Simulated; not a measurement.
Al in Fd-3m

Space group Fd-3m, origin choice 1 (No. 227); a = b = c = 6.031 Å, α = β = γ = 90.00°

| atom | site | symmetry | x | y | z |
|---|---|---|---|---|---|
| Al | 8a | -43m | 0.0000 | 0.0000 | 0.0000 |

In the conventional cell, repeated periodically, the Al atom at (0.0000, 0.0000, 0.0000) of the first cell is replaced by Sc; no atom relaxes.

Q: Which space group has the crystal after this change?

A: Cubic, point group -43m (order 24, from 48), Pearson symbol cP8. Geometry alone; nothing is said of energy. Sites in one of the equivalent settings:

Space group P-43m (No. 215); a = 6.031 Å, b = 6.031 Å, c = 6.031 Å, α = 90.00°, β = 90.00°, γ = 90.00°

```csv
atom,site,symmetry,x,y,z
Al,3c,-42.m,0.0000,0.5000,0.5000
Al,4e,.3m,0.2500,0.2500,0.2500
Sc,1a,-43m,0.0000,0.0000,0.0000
```

The structure was relaxed: r2SCAN, not spin-polarised, no dispersion term. These elements were put into this structure type; it need not be a real phase. Analysis: spglib and pymatgen, 0.01 Å.
